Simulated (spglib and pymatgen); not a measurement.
Simulated powder pattern, Fe Kα, λ = 1.93735 Å (kinematic, ideal powder, no thermal factors, no anomalous dispersion; the 14 strongest lines at most, above 1 %, up to 2θ = 90°):

| 2θ (°) | I/Imax (%) |
|---|---|
| 18.97 | 15 |
| 26.96 | 65 |
| 31.72 | 22 |
| 33.17 | 50 |
| 38.49 | 100 |
| 42.10 | 24 |
| 47.62 | 26 |
| 55.57 | 67 |
| 62.82 | 18 |
| 66.27 | 16 |
| 69.63 | 22 |
| 76.14 | 18 |
| 78.54 | 14 |
| 82.48 | 10 |

### Question
Pick the candidate that matches the pattern.
A. Cs2ScTlBr6, Fm-3m (No. 225), a = b = c = 11.7553 Å, α = β = γ = 90.00°
B. Cs2TlAgBr6, Fm-3m (No. 225), a = b = c = 11.1484 Å, α = β = γ = 90.00°
C. Cs2YTlBr6, Fm-3m (No. 225), a = b = c = 12.0443 Å, α = β = γ = 90.00°
D. Cs2RbScBr6, Fm-3m (No. 225), a = b = c = 11.8967 Å, α = β = γ = 90.00°

### Answer
A, Cs2ScTlBr6, Fm-3m (No. 225), a = b = c = 11.7553 Å, α = β = γ = 90.00°

Other candidates: Cs2RbScBr6, DFT-relaxed, Materials Project mp-1112119; Cs2TlAgBr6, DFT-relaxed, Materials Project mp-1113444; Cs2YTlBr6, DFT-relaxed, Materials Project mp-1112106.

Structure: Materials Project mp-1112493, relaxed with DFT. By spglib and pymatgen, symprec 0.01 Å.
